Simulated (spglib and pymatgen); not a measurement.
## DySnPt: one structure

This cell was written in a non-standard basis with a shifted origin.

```yaml
crystal:
  lattice:
    - [-3.17125, -1.21126, 6.65077]
    - [-3.47261, 1.44926, -1.39188]
    - [3.34158, -6.78170, -3.83350]
  atoms:
    - { symbol: Dy, position: [0.99387, 0.19373, 0.34151] }
    - { symbol: Dy, position: [0.58819, 0.38237, 0.53015] }
    - { symbol: Dy, position: [0.18251, 0.78805, 0.93583] }
    - { symbol: Pt, position: [0.92152, 0.95471, 0.60249] }
    - { symbol: Pt, position: [0.25486, 0.62138, 0.26916] }
    - { symbol: Pt, position: [0.58819, 0.78805, 0.93583] }
    - { symbol: Sn, position: [0.58819, 0.54683, 0.19461] }
    - { symbol: Sn, position: [0.84697, 0.28805, 0.93583] }
    - { symbol: Sn, position: [0.32941, 0.02927, 0.67705] }
```

Problem. Find the space group, the conventional cell and the occupied Wyckoff positions.

Solution. Hexagonal, point group -6m2, Pearson symbol hP9; the primitive cell holds 9 atoms. Sites, in one of the equivalent choices of origin:

Space group P-62m (No. 189); a = 7.4670 Å, b = 7.4670 Å, c = 4.0121 Å, α = 90.00°, β = 90.00°, γ = 120.00°

```
atom  site  symmetry       x       y       z
----  ----  --------  ------  ------  ------
Dy      3g       m2m  0.4057  0.4057  0.5000
Sn      3f       m2m  0.0000  0.2588  0.0000
Pt      2c      -6..  0.3333  0.6667  0.0000
Pt      1b      -62m  0.0000  0.0000  0.5000
```

The structure is the DFT-relaxed one (GGA, GGA+U or r2SCAN) of Materials Project entry mp-1078760. Analysis: spglib and pymatgen, 0.01 Å.
